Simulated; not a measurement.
Unnamed-code run on ZnO (P3m1, 4 atoms in the cell): self-consistent single point.

Method: PBE (plane waves, PAW; the unnamed code).

The change in words: lattice scaled by 0.98; kpoints.mp_grid.grid: 9 9 5 → 8 8 5. Reference geometry:
```xyz
4
Lattice="1.6299 -2.8230 0.0000 1.6299 2.8230 0.0000 0.0000 0.0000 5.2256" Properties=species:S:1:pos:R:3 pbc="T T T"
Zn     1.6299    -0.9410     2.6628
Zn     1.6299     0.9410     0.0000
O      1.6299    -0.9410     4.6090
O      1.6299     0.9410     1.9962
```

Reference input (self-consistent single point, DFT, PBE, plane waves, default PAW files): basis.ecutwfc = 420 eV; kpoints.mp_grid.grid = 9 9 5; hamiltonian.xc = pbe; hamiltonian.pseudopotentials = {kind: paw} (the program's default PAW files); scf.occupations.method = fermi_dirac; scf.occupations.width = 0.02 eV. This run's input differs from it in these lines:

Input for the unnamed code:
```diff
@@ -3,10 +3,10 @@
   lattice:
-    - [1.62987500, -2.82302600, 0.00000000]
-    - [1.62987500, 2.82302600, 0.00000000]
-    - [0.00000000, 0.00000000, 5.22563000]
+    - [1.59727800, -2.76656500, 0.00000000]
+    - [1.59727800, 2.76656500, 0.00000000]
+    - [0.00000000, 0.00000000, 5.12111700]
   atoms:
-    - { symbol: Zn, position_ang: [1.62987500, -0.94101055, 2.66281383] }
-    - { symbol: Zn, position_ang: [1.62987500, 0.94101055, 0.00000000] }
-    - { symbol: O, position_ang: [1.62987500, -0.94101055, 4.60900566] }
-    - { symbol: O, position_ang: [1.62987500, 0.94101055, 1.99619066] }
+    - { symbol: Zn, position_ang: [1.59727800, -0.92219018, 2.60955735] }
+    - { symbol: Zn, position_ang: [1.59727800, 0.92219018, 0.00000000] }
+    - { symbol: O, position_ang: [1.59727800, -0.92219018, 4.51682519] }
+    - { symbol: O, position_ang: [1.59727800, 0.92219018, 1.95626669] }
 basis:
@@ -15,3 +15,3 @@
   mp_grid:
-    grid: [9, 9, 5]
+    grid: [8, 8, 5]
 hamiltonian:
```

Output, abridged:

```
SCF iter   1: F=—  HF=-7773.520378 eV  |F-HF|=—  |Δ(HF+E_count)|=         —  Δρ=8.79e-4  dr2=1.47e-4  ethr=1.77e-3  ⟨swp⟩=6.0  Hψ=4069  notcnv=0
all-band conjugate gradients solve this SCF's bands
preconditioner: auto → Resta (q_TF=auto, 2.626 Å⁻¹)
SCF iter   2: F=—  HF=-7773.521553 eV  |F-HF|=—  |Δ(HF+E_count)|=   1.18e-3  Δρ=4.45e-4  dr2=3.24e-5  ethr=4.09e-7  ⟨swp⟩=2.6  Hψ=2169  notcnv=0
SCF iter   3: F=—  HF=-7773.521768 eV  |F-HF|=—  |Δ(HF+E_count)|=   2.15e-4  Δρ=2.51e-4  dr2=1.32e-5  ethr=9.01e-8  ⟨swp⟩=2.0  Hψ=1506  notcnv=0
SCF iter   4: F=—  HF=-7773.521810 eV  |F-HF|=—  |Δ(HF+E_count)|=   4.15e-5  Δρ=1.27e-4  dr2=4.23e-6  ethr=3.66e-8  ⟨swp⟩=2.0  Hψ=1578  notcnv=0
SCF iter   5: F=—  HF=-7773.521815 eV  |F-HF|=—  |Δ(HF+E_count)|=   5.29e-6  Δρ=3.77e-5  dr2=5.99e-7  ethr=1.17e-8  ⟨swp⟩=2.0  Hψ=1520  notcnv=0
SCF iter   6: F=-7773.521815 eV  HF=-7773.521815 eV  |F-HF|=3.54e-8  |Δ(HF+E_count)|=   2.87e-7  Δρ=1.09e-5  dr2=6.14e-8  ethr=2.78e-10  ⟨swp⟩=3.0  Hψ=3965  notcnv=0
SCF 1 converged in 6 iterations: F = -7773.521815 eV  dr2 = 6.14e-8
Free energy (F): -7773.521815 eV
Internal energy: -7773.521815 eV  (E = F + TS)
E sigma→0 (E₀):  -7773.521815 eV
Fermi energy:    8.449126 eV
--- Forces (eV/Å), atoms counted from 1 ---
  atom   1  Zn    -0.00000000     0.00000000    -0.65813821
  atom   2  Zn     0.00000000    -0.00000000     0.29973202
  atom   3  O      0.00000000    -0.00000000     0.33162929
  atom   4  O     -0.00000000     0.00000000     0.02677017
--- Stress (GPa, compression-positive) ---
       12.390661       0.000000       0.000000
        0.000000      12.390661       0.000000
        0.000000       0.000000      15.556187
  P = ⅓ Tr σ = 13.4458 GPa (134.458 kbar)
  The stress holds the Pulay correction. Without it, at fixed plane waves, as pw.x and ABINIT print it: P = 12.6723 GPa
```

The run converged in 6 iterations. Against the reference run the free energy goes up by 36.3 meV/atom, the pressure goes from 3.50 to 13.45 GPa, the largest force goes from 0.561 to 0.658 eV/Å and the gap on the mesh goes from 0.783 to 0.872 eV.

The starting cell has typed, rounded lattice constants, without a prior relaxation at this level. Its lattice was rescaled by up to half a per cent. One atom was moved a little off its site on purpose. For this run, on top of that: lattice scaled by 0.98. With a pressure of about 13 GPa the cell is away from its equilibrium volume at this level. The unnamed code's pressure includes its estimate of the finite-basis (Pulay) stress. Without the estimate this run gives 12.67 GPa.
